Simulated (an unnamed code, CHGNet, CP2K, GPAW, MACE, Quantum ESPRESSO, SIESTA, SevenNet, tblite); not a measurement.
# Ge(100) slab, H on the bottom face, dimerised (64 atoms): one structure in several programs

Wanted: errors of other methods on Ge(100) slab, H on the bottom face, dimerised (64 atoms). A plane-wave run serves as the reference.

Program: Quantum ESPRESSO 7.5. Level of theory: Kohn-Sham DFT, PBE, SSSP efficiency 1.3.0 pseudopotentials, plane waves. Results are calculated unless marked as measured.

### 1. Set-up

The cell holds 64 atoms: 48 Ge and 16 H. Cell: a = 16.003 Å, b = 8.002 Å, c = 17.956 Å, α = 90.0°, β = 90.0°, γ = 90.0°. It derives from Ge (diamond-structure). Diamond-structure Ge (a = 5.658 Å), (100) slab of 6 atomic planes, 4 x 2 surface cells, H on the broken bonds of the bottom face, 10 Å of vacuum; top atoms paired into dimers, p(2x2) buckling; displaced by a Gaussian of 0.02 Å. Then every atom was moved at random, 0.02 Å r.m.s. a Cartesian component (hydrogen 0.6 of that). Regions: slab, 48 atoms (48 Ge); hydrogen, 16 atoms (16 H). Vacuum lies along c.

### 2. The reference run

pw.in

```
&control
  calculation = 'scf'
  pseudo_dir = './pseudo'
  outdir = './tmp'
  disk_io = 'none'
  tprnfor = .true.
/
&system
  ibrav = 0
  nat = 64
  ntyp = 2
  ecutwfc = 45
  ecutrho = 360
  nosym = .true.
  occupations = 'smearing'
  smearing = 'fd'
  degauss = 0.003675
/
&electrons
  conv_thr = 3.2e-07
  electron_maxstep = 100
  mixing_beta = 0.2
  mixing_mode = 'local-TF'
  diagonalization = 'david'
/
ATOMIC_SPECIES
Ge 72.630 Ge.upf
H 1.008 H.upf
CELL_PARAMETERS angstrom
16.00324 0.00000 0.00000
0.00000 8.00162 0.00000
0.00000 0.00000 17.95585
ATOMIC_POSITIONS crystal
Ge 0.12606 0.25051 0.32667
Ge 0.00215 0.24699 0.40412
Ge 0.00001 0.49928 0.48454
Ge 0.12589 0.00659 0.56246
Ge 0.12593 0.25153 0.64358
Ge 0.00063 0.35203 0.71933
Ge 0.12772 0.74774 0.32805
Ge 0.00098 0.75147 0.40564
Ge 0.99898 0.99893 0.48554
Ge 0.12876 0.50427 0.56212
Ge 0.12362 0.74897 0.64748
Ge 0.00530 0.65008 0.68293
[... 48 atom lines left out ...]
H 0.87511 0.09533 0.27900
H 0.87346 0.40538 0.27801
H 0.87516 0.90082 0.28180
H 0.87623 0.59492 0.28067
K_POINTS gamma
```

Command:

```bash
OMP_NUM_THREADS=1 mpirun -np 4 pw.x -in pw.in > output.txt
```

The program printed:

```text
Program PWSCF
     gamma-point specific algorithms are used
     one sub-group per band group will be used
     scalapack distributed-memory algorithm (size of sub-group:  2*  2 procs)
     Parallelization info
     sticks:   dense  smooth     PW     G-vecs:    dense   smooth      PW
     Min        3276    1641    410               447436   158213   19774
     Max        3278    1644    412               447446   158216   19776
     Sum       13109    6569   1645              1789769   632857   79101
     bravais-lattice index     =            0
     lattice parameter (alat)  =      30.2417  a.u.
     unit-cell volume          =   15516.3087 (a.u.)^3
     number of atoms/cell      =           64
     number of atomic types    =            2
     number of electrons       =       688.00
[... lines left out ...]
     scf convergence threshold =      3.2E-07
[... lines left out ...]
     number of k points=     1  Fermi-Dirac smearing, width (Ry)=  0.0037
[... lines left out ...]
     total energy              =  -10272.51414074 Ry
[... lines left out ...]
     total energy              =  -10271.99095166 Ry
[... lines left out ...]
     total energy              =  -10272.12561405 Ry
[... lines left out ...]
     total energy              =  -10272.10567822 Ry
[... lines left out ...]
     total energy              =  -10272.10567939 Ry
     estimated scf accuracy    <       0.00000036 Ry
     iteration # 17     ecut=    45.00 Ry     beta= 0.20
     negative rho (up, down):  6.044E-05 0.000E+00
     End of self-consistent calculation
          k = 0.0000 0.0000 0.0000 ( 39551 PWs)   bands (ev):
   -23.2533 -23.1636 -23.1328 -23.1145 -23.1128 -23.1090 -23.0707 -23.0673
   -23.0628 -23.0575 -23.0526 -23.0478 -23.0395 -23.0268 -23.0234 -23.0196
   -23.0188 -23.0167 -23.0122 -23.0053 -23.0034 -22.9986 -22.9979 -22.9943
[...]
5.8254   5.8615   5.9922   6.0128   6.0601   6.1269   6.1876   6.2124
     6.2239   6.2483   6.3574   6.3757   6.4135   6.4273   6.4597   6.5075
     6.5671   6.6166   6.6393   6.7078   6.7786
     the Fermi energy is     1.4646 ev
!    total energy              =  -10272.10568049 Ry
     estimated scf accuracy    <       0.00000015 Ry
     smearing contrib. (-TS)   =      -0.01554295 Ry
     internal energy E=F+TS    =  -10272.09013753 Ry
     The total energy is F=E-TS. E is the sum of the following terms:
     one-electron contribution =  -27728.09081559 Ry
     hartree contribution      =   14334.48839081 Ry
     xc contribution           =   -2810.22155014 Ry
     ewald contribution        =    5931.73383739 Ry
     convergence has been achieved in  17 iterations
     negative rho (up, down):  6.044E-05 0.000E+00
     Forces acting on atoms (cartesian axes, Ry/au):
     atom    1 type  1   force =     0.00646181   -0.02447736    0.01694597
     atom    2 type  1   force =    -0.01132656    0.00926856    0.00875682
     atom    3 type  1   force =     0.00812171   -0.00828759   -0.00452965
[...]
atom   63 type  2   force =    -0.00066113   -0.00266031   -0.01288281
     atom   64 type  2   force =     0.00185620   -0.01906365   -0.02604528
     Total force =     0.329696     Total SCF correction =     0.001555
     Message from routine punch:
     Nothing written, as per user request (disk_io='none')
```

Run time: 4.7 min. Hardware: 4 MPI ranks of Arm Neoverse V2, shared host; peak memory 5.8 GiB; 19 min of CPU time.

Banners, paths, timers and routine set-up lines are dropped from the logs unmarked, and long logs keep their key lines alone; longer cuts are marked.

Numbers from this run:

```
r.m.s. force component : 0.6118 eV/Å
longest force          : 3.712 eV/Å
```

### 3. The ladder

The programs:
- CHGNet: machine-learned potential, published weights.
- CP2K 2026.2: Gaussian basis with GTH pseudopotentials and a plane-wave density; labels give functional, basis (MOLOPT sets; SR short-range, UZH the newer set with its own potentials), grid cutoff/relative cutoff and solver (OT: orbital transformation; TRS4, TC2, SIGN: linear-scaling purification with its sparsity filter), or its built-in tight binding.
- GPAW 26.7.0: PAW with atomic orbitals (LCAO), plane waves or a real-space grid of spacing h.
- MACE: machine-learned potential, published weights.
- Quantum ESPRESSO 7.5: plane waves; labels (QE) give functional, pseudopotential set and cutoffs of waves/density.
- SIESTA 5.4.2: numerical atomic orbitals, whose automatically made sets are far from complete, with PseudoDojo norm-conserving potentials that we converted to its format (checked against plane waves on the same files for H, C, O, Si, Ge and Ca alone); labels give functional, basis size, energy shift and mesh cutoff.
- SevenNet: machine-learned potential, published weights.
- tblite 0.8.0: extended tight binding, driven from Python.

All use the same cell and atoms; the electronic-structure runs use the same k-mesh, and an electronic temperature of 580 K (0.05 eV) where levels are smeared.

Differences are against the plane-wave reference, forces as r.m.s. over components; share is that over the reference's r.m.s. force, slope the least-squares factor from reference forces to these. Total energies of different programs have different zeros and aren't compared.

```
                                                                     run  Δ force, r.m.s. (meV/Å)  share (%)  slope  cores  CPU time  memory (GiB)
                                                               reference                        -          -      -      4    19 min           5.8
                                                  CHGNet 0.3.0 potential                      261       42.7  1.005      -         -             -
                    CP2K LDA, DZVP-MOLOPT-SR, 450/50 Ry, diagonalisation                      178       29.2  0.830      -         -             -
             CP2K PBE+D3(BJ), DZVP-MOLOPT-SR, 450/50 Ry, diagonalisation                     63.3       10.3  0.972      -         -             -
           CP2K PBE, DZVP-MOLOPT-SR, 225/50 Ry, diagonalisation (coarse)                     52.0       8.49  0.972      -         -             -
                    CP2K PBE, DZVP-MOLOPT-SR, 450/50 Ry, diagonalisation                     51.4       8.40  0.972      -         -             -
                    CP2K PBE, DZVP-MOLOPT-SR, 450/70 Ry, diagonalisation                     51.4       8.40  0.972      -         -             -
                    CP2K PBE, DZVP-MOLOPT-SR, 630/50 Ry, diagonalisation                     51.4       8.40  0.972      -         -             -
                          CP2K PBE, DZVP-UZH, 450/50 Ry, diagonalisation                     32.9       5.38  0.983      -         -             -
            CP2K PBE, SZV-MOLOPT-SR, 450/50 Ry, diagonalisation (coarse)                      323       52.9  1.138      -         -             -
           CP2K PBE, TZVP-MOLOPT (SR for Ge), 450/50 Ry, diagonalisation                     32.2       5.26  0.979      -         -             -
CP2K r2SCAN, SCAN potentials, DZVP-UZH(SCAN), 600/50 Ry, diagonalisation                      236       38.5  0.837      -         -             -
                                             GPAW PBE, LCAO dzp, h 0.2 Å                      156       25.4  1.117      -         -             -
                       GPAW PBE, LCAO dzp, h 0.2 Å, other mixer settings                      155       25.4  1.117      -         -             -
                                GPAW PBE, LCAO sz(dzp), h 0.2 Å (coarse)                      601       98.2  1.362      -         -             -
                                            GPAW PBE, plane waves 350 eV                      105       17.1  1.058      -         -             -
                                            MACE MP-0b3 medium potential                      221       36.0  0.860      -         -             -
                                             QE PBE, gbrv-1.5, 40/200 Ry                     5.15      0.842  0.999      4    12 min           2.9
                       QE PBE, sssp-1.3.0-efficiency, 25/200 Ry (coarse)                     13.2       2.15  0.995      4   8.6 min           2.6
                     SIESTA PBE, DZ, shift 0.01 Ry, mesh 300 Ry (coarse)                      130       21.3  1.118      -         -             -
                             SIESTA PBE, DZP, shift 0.01 Ry, mesh 300 Ry                      117       19.1  1.084      -         -             -
                     SIESTA PBE, SZ, shift 0.01 Ry, mesh 300 Ry (coarse)                      659        108  1.510      -         -             -
                             SIESTA PBE, TZP, shift 0.01 Ry, mesh 300 Ry                      107       17.5  1.087      -         -             -
                                                 SevenNet l3i5 potential                      261       42.6  0.888      -         -             -
                                                         tblite GFN1-xTB                      318       52.0  1.185      -         -             -
```

Rows marked coarse were listed beforehand as settings not expected to be converged; some can still land near the reference.

CPU time is summed over cores on a shared host, where runs went side by side, so it is rough. Memory under MPI is the largest rank's times the ranks.

Left out of this page: tblite IPEA1-xTB (killed or ended with an error).

Runs without a result: CP2K GFN1-xTB, diagonalisation (not converged, the SCF not settling); SIESTA PBE, DZP, shift 0.002 Ry, mesh 300 Ry (cut off at its time limit).

Mean charges by element (e), by run and scheme:

```
                                                                     run     scheme     Ge      H
                    CP2K LDA, DZVP-MOLOPT-SR, 450/50 Ry, diagonalisation   Mulliken  -0.02  +0.06
             CP2K PBE+D3(BJ), DZVP-MOLOPT-SR, 450/50 Ry, diagonalisation   Mulliken  -0.01  +0.02
                    CP2K PBE, DZVP-MOLOPT-SR, 450/50 Ry, diagonalisation   Mulliken  -0.01  +0.02
                    CP2K PBE, DZVP-MOLOPT-SR, 450/70 Ry, diagonalisation   Mulliken  -0.01  +0.02
                    CP2K PBE, DZVP-MOLOPT-SR, 630/50 Ry, diagonalisation   Mulliken  -0.01  +0.02
                          CP2K PBE, DZVP-UZH, 450/50 Ry, diagonalisation   Mulliken  +0.04  -0.11
           CP2K PBE, TZVP-MOLOPT (SR for Ge), 450/50 Ry, diagonalisation   Mulliken  +0.02  -0.06
CP2K r2SCAN, SCAN potentials, DZVP-UZH(SCAN), 600/50 Ry, diagonalisation   Mulliken  +0.02  -0.06
                             SIESTA PBE, DZP, shift 0.01 Ry, mesh 300 Ry  Hirshfeld  +0.02  -0.07
                             SIESTA PBE, TZP, shift 0.01 Ry, mesh 300 Ry  Hirshfeld  +0.02  -0.07
                                                         tblite GFN1-xTB   Mulliken  +0.01  -0.04
```

Within one program, basis, potentials and functional, energies share a zero. Each run against its twin at the usual cutoff or grid and solver:

```
                                                 run                                        twin  Δ energy (meV/atom)  Δ force, r.m.s. (meV/Å)         CPU time over the twin's
CP2K PBE, DZVP-MOLOPT-SR, 225/50 Ry, diagonalisation  DZVP-MOLOPT-SR, 450/50 Ry, diagonalisation              -0.0042                     5.54                                -
CP2K PBE, DZVP-MOLOPT-SR, 450/70 Ry, diagonalisation  DZVP-MOLOPT-SR, 450/50 Ry, diagonalisation                    0                        0                                -
CP2K PBE, DZVP-MOLOPT-SR, 630/50 Ry, diagonalisation  DZVP-MOLOPT-SR, 450/50 Ry, diagonalisation              -1.0e-4                    0.012                                -
   GPAW PBE, LCAO dzp, h 0.2 Å, other mixer settings                           LCAO dzp, h 0.2 Å                    0                     1.28                                -
            QE PBE, sssp-1.3.0-efficiency, 25/200 Ry            sssp-1.3.0-efficiency, 45/360 Ry                 1356                     13.2                             0.46
```

### 4. Results

- reference r.m.s. force component: 0.612 eV/Å
- nearest in forces: QE PBE, gbrv-1.5, 40/200 Ry, 0.84 %
- farthest in forces: SIESTA PBE, SZ, shift 0.01 Ry, mesh 300 Ry (coarse), 108 %

In words: PBE on plane waves or a grid with other potentials, cutoffs or grids, coarse settings apart, differs from the reference by 0.84 % (QE PBE, gbrv-1.5, 40/200 Ry) to 17 % (GPAW PBE, plane waves 350 eV) of the r.m.s. force; this holds the reference's own error, so differences of a few per cent don't tell which side is nearer the exact PBE result. GPAW PBE, plane waves 350 eV stands apart from the other plane-wave or grid runs, so its own grid or potentials are the likelier cause. The PBE runs in local orbitals, coarse settings apart, differ by 5.3 % (CP2K PBE, TZVP-MOLOPT (SR for Ge), 450/50 Ry, diagonalisation) to 25 % (GPAW PBE, LCAO dzp, h 0.2 Å); basis, grid and potentials can all enter. Tight binding differs by 52 % (tblite GFN1-xTB); it is another model, with fitted parameters of its own, and the xTB methods hold dispersion. Machine-learned potentials differ by 36 % (MACE MP-0b3 medium potential) to 43 % (CHGNet 0.3.0 potential); they were trained on other programs' data. The reference samples few k-points for this cell, and its sampling error, which other DFT runs on the same mesh share, can be part of so large a difference. Rows with another functional or a dispersion term differ by 10 % (CP2K PBE+D3(BJ), DZVP-MOLOPT-SR, 450/50 Ry, diagonalisation) to 39 % (CP2K r2SCAN, SCAN potentials, DZVP-UZH(SCAN), 600/50 Ry, diagonalisation), which mixes the change of model with differences of basis and potentials, some of them made for another functional. Runs with settings chosen to be coarse differ by 2.2 % (QE PBE, sssp-1.3.0-efficiency, 25/200 Ry) to 108 % (SIESTA PBE, SZ, shift 0.01 Ry, mesh 300 Ry), their programs' other errors included. QE PBE, sssp-1.3.0-efficiency, 25/200 Ry: 2.2 % in 8.6 min against 19 min. SIESTA PBE, DZ, shift 0.01 Ry, mesh 300 Ry stiffens the forces by a factor of 1.12 while following their directions (correlation 0.988). Charges hang on model, scheme and program or settings: among these rows the mean for H runs from -0.11 to +0.06 e, even in sign. In the reference: levels near the Fermi energy are neither full nor empty under the smearing, so no gap is quoted. Periodic xTB results under one method name differ between programs and library versions. The potentials hold different valence shells: 688 electrons in the reference, 208 in CP2K with DZVP-UZH and 208 in GPAW; this bears on differences. GPAW's setups keep the filled d shell of Ge in the core. Machine-learned potentials mimic data converged in k, so the reference's own k-point error enters their differences. The runs have no spin polarisation, so any moments at edges, vacancies or dangling bonds can't form. The electronic-structure runs sample only Γ, in a cell whose shortest periodic width is 8 Å, which is coarse for a cell with partly filled levels.

[Also dropped from logs without a mark: logging warnings of Python, and SIESTA's first energy breakdown and zero terms.]

[Logs are printed without paths, hosts, clocks, repeated set-up lines and the standing remarks that a program may print on its own settings, such as how far it seeks lower states.]

[Hosts, paths, dates, database ids (printed as entryN), source tags and the programs' standing remarks are cut or masked in the printed files.]
